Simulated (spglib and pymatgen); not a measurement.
PrCuGe$_{2}$: one structure

```yaml
crystal:
  lattice:
    - [2.15041, -8.63077, 0.00000]
    - [2.15041, 8.63077, 0.00000]
    - [0.00000, 0.00000, 4.20697]
  atoms:
    - { symbol: Pr, position: [0.89548, 0.10452, 0.25000] }
    - { symbol: Pr, position: [0.10452, 0.89548, 0.75000] }
    - { symbol: Cu, position: [0.67641, 0.32359, 0.25000] }
    - { symbol: Cu, position: [0.32359, 0.67641, 0.75000] }
    - { symbol: Ge, position: [0.24912, 0.75088, 0.25000] }
    - { symbol: Ge, position: [0.75088, 0.24912, 0.75000] }
    - { symbol: Ge, position: [0.53899, 0.46101, 0.25000] }
    - { symbol: Ge, position: [0.46101, 0.53899, 0.75000] }
```

Question: Give it as an XYZ file.

Answer: 
```xyz
8
Lattice="2.1504 -8.6308 0.0000 2.1504 8.6308 0.0000 0.0000 0.0000 4.2070" Properties=species:S:1:pos:R:3 pbc="T T T"
Pr     2.1504    -6.8266     1.0517
Pr     2.1504     6.8266     3.1552
Cu     2.1504    -3.0451     1.0517
Cu     2.1504     3.0451     3.1552
Ge     2.1504     4.3306     1.0517
Ge     2.1504    -4.3306     3.1552
Ge     2.1504    -0.6730     1.0517
Ge     2.1504     0.6730     3.1552
```

Structure: Materials Project mp-978092, relaxed with DFT. (spglib and pymatgen; tolerance 0.01 Å.)
